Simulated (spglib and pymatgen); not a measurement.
# YMnFeO5 in Pbam

Space group Pbam (No. 55); a = 7.3472 Å, b = 8.6387 Å, c = 5.8076 Å, α = β = γ = 90.00°

| atom | site | symmetry | x | y | z |
|---|---|---|---|---|---|
| Y | 4h | ..m | 0.3672 | 0.3308 | 0.5000 |
| Mn | 4f | ..2 | 0.0000 | 0.5000 | 0.2506 |
| Fe | 4g | ..m | 0.1065 | 0.1469 | 0.0000 |
| O | 4e | ..2 | 0.0000 | 0.0000 | 0.2329 |
| O | 4g | ..m | 0.3494 | 0.0707 | 0.0000 |
| O | 8i | 1 | 0.1074 | 0.2956 | 0.2588 |
| O | 4h | ..m | 0.3387 | 0.0579 | 0.5000 |

All Fe atoms are moved by 0.15 Å along [010], the rest is kept.

Question: Give the symmetry of the changed crystal and its independent sites.

Answer: Orthorhombic, point group mm2 (order 4, from 8), Pearson symbol oP32. (No energy is implied.) Sites in one of the equivalent settings:

Space group Pmc2₁ (No. 26); a = 5.808 Å, b = 7.347 Å, c = 8.639 Å, α = β = γ = 90.00°

| atom | site | symmetry | x | y | z |
|---|---|---|---|---|---|
| Y | 2b | m.. | 0.5000 | 0.1172 | 0.3308 |
| Y | 2b | m.. | 0.5000 | 0.6172 | 0.1692 |
| Mn | 4c | 1 | 0.2506 | 0.2500 | 0.0000 |
| Fe | 2a | m.. | 0.0000 | 0.1435 | 0.6643 |
| Fe | 2a | m.. | 0.0000 | 0.3565 | 0.3704 |
| O | 4c | 1 | 0.2329 | 0.2500 | 0.5000 |
| O | 2a | m.. | 0.0000 | 0.0994 | 0.0707 |
| O | 2a | m.. | 0.0000 | 0.5994 | 0.4292 |
| O | 4c | 1 | 0.2588 | 0.1425 | 0.7956 |
| O | 4c | 1 | 0.2588 | 0.3575 | 0.2044 |
| O | 2b | m.. | 0.5000 | 0.0887 | 0.0579 |
| O | 2b | m.. | 0.5000 | 0.5887 | 0.4421 |

Coordinates from mp-1207651 of the Materials Project (computed, not measured). (spglib and pymatgen; tolerance 0.01 Å.)
